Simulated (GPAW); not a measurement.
**Whose spectrum is this?**

Method: GPAW, LDA, RPA, without spin-orbit coupling, line width 0.15 eV (Lorentzian); metals get a typed carrier damping. The response is along the first axis of the cell.

(E (eV), Im ε): (0.00, 0.00), (0.25, 0.02), (0.50, 0.04), (0.75, 0.06), (1.00, 0.08), (1.25, 0.10), (1.50, 0.13), (1.75, 0.16), (2.00, 0.20), (2.25, 0.25), (2.50, 0.32), (2.75, 0.43), (3.00, 0.62), (3.25, 1.13), (3.50, 2.10), (3.75, 4.58), (4.00, 4.94), (4.25, 5.31), (4.50, 8.35), (4.75, 9.49), (5.00, 10.91), (5.25, 16.26), (5.50, 25.54), (5.75, 29.33), (6.00, 18.36), (6.25, 18.07), (6.50, 24.08), (6.75, 17.54), (7.00, 13.29), (7.25, 11.11), (7.50, 7.26), (7.75, 5.83), (8.00, 5.54), (8.25, 4.69), (8.50, 5.70), (8.75, 6.40), (9.00, 5.91), (9.25, 5.28), (9.50, 4.53), (9.75, 3.74), (10.00, 2.90), (10.25, 2.35), (10.50, 1.82), (10.75, 2.02), (11.00, 2.28), (11.25, 2.13), (11.50, 2.16), (11.75, 2.32), (12.00, 2.10), (12.25, 1.93), (12.50, 1.36), (12.75, 1.35), (13.00, 1.25), (13.25, 1.23), (13.50, 1.18), (13.75, 1.08)

Task: To which candidate does it belong?
A. AlP (F-43m)
B. BP (F-43m)
C. TePb (Fm-3m)
D. BN (P6_3mc)

Result: B. BP (F-43m): ε∞ = 9.09 along the first axis, strongest peak along the first axis at 5.69 eV. The others: AlP (F-43m), ε∞ = 7.97 along the first axis, strongest peak along the first axis at 4.36 eV; BN (P6_3mc), ε∞ = 4.52 along the first axis, strongest peak along the first axis at 11.48 eV; TePb (Fm-3m), ε∞ = 29.13 along the first axis, strongest peak along the first axis at 1.82 eV.

Measured cost of this study's runs, whether or not they are used above (GPAW, LDA), on shared hosts:

| run | formula | atoms | k-mesh | cutoff | local-field cutoff | hardware | runs | wall time |
| --- | --- | --- | --- | --- | --- | --- | --- | --- |
| SCF | BP | 2 | 8×8×8 | 500 eV | – | 1 thread of Arm Neoverse V2 | 1 | 3.5 s |
| states at fixed density | BP | 2 | 13×13×13 | 500 eV | – | 1 thread of Arm Neoverse V2 | 1 | 25 s |
| dielectric function | BP | 2 | 13×13×13 | 500 eV | 50 eV | 1 thread of Arm Neoverse V2 | 1 | 3.8 s |
| SCF | AlP | 2 | 7×7×7 | 450 eV | – | 1 thread of Arm Neoverse V1 | 1 | 3.7 s |
| states at fixed density | AlP | 2 | 16×16×16 | 450 eV | – | 1 thread of Arm Neoverse V1 | 1 | 57 s |
| dielectric function | AlP | 2 | 16×16×16 | 450 eV | 50 eV | 1 thread of Arm Neoverse V1 | 1 | 7.4 s |
| states and momentum matrix elements | AlP | 2 | 10×10×10 | 450 eV | – | 1 thread of Arm Neoverse V1 | 1 | 93 s |
| states at fixed density | AlP | 2 | 8×8×8 | 450 eV | – | 1 thread of Arm Neoverse V1 | 1 | 12 s |
| SCF | BN | 4 | 12×12×5 | 500 eV | – | 1 thread of Arm Neoverse V1 | 1 | 14 s |
| states at fixed density | BN | 4 | 15×15×7 | 500 eV | – | 1 thread of Arm Neoverse V1 | 1 | 69 s |
| dielectric function | BN | 4 | 15×15×7 | 500 eV | 50 eV | 1 thread of Arm Neoverse V1 | 1 | 9.1 s |
| SCF | TePb | 2 | 6×6×6 | 500 eV | – | 1 thread of Arm Neoverse V1 | 6 | 7.1 to 12 s each |
| states at fixed density | TePb | 2 | 9×9×9 | 500 eV | – | 1 thread of Arm Neoverse V1 | 6 | 80 s to 2.9 min each |
| dielectric function | TePb | 2 | 9×9×9 | 500 eV | 50 eV | 1 thread of Arm Neoverse V1 | 1 | 11 s |

Each time is that of one step. Some steps read the files of earlier runs, which need not all be listed here.
